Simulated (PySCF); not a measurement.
Gas-phase reaction: 2 CH3SiH3 + C3H4 (propyne) = 2 CH3SiH2 + 3 CH2

Computed with PySCF and rigid-rotor harmonic-oscillator thermochemistry at 1 bar. † marks an energy on the PBE0/def2-TZVP geometry and frequencies; other levels use their own. 6-31G* has spherical d functions here. Open shells (unrestricted): CH3SiH2 (multiplicity 2), CH2 (multiplicity 3); the rest are closed-shell singlets. CH3SiH2: computed as isolated molecules; such fragments, hydroxides, amides, oligomers or adducts are transient or little studied in the gas.

HF/def2-TZVP† gives ΔH°(298 K) = 852 kJ.

Problem. What do PBE/def2-TZVP†, PBE0/def2-TZVP, HF/6-31G* give?

Solution. PBE/def2-TZVP†: 1297 kJ; PBE0/def2-TZVP: 1261 kJ; HF/6-31G*: 846 kJ. For scale, ΔH°(298 K) is 852 kJ at this level, 1337 kJ at ωB97M-V/def2-TZVP†, and runs from 846 to 1841 kJ over the 20 levels computed.
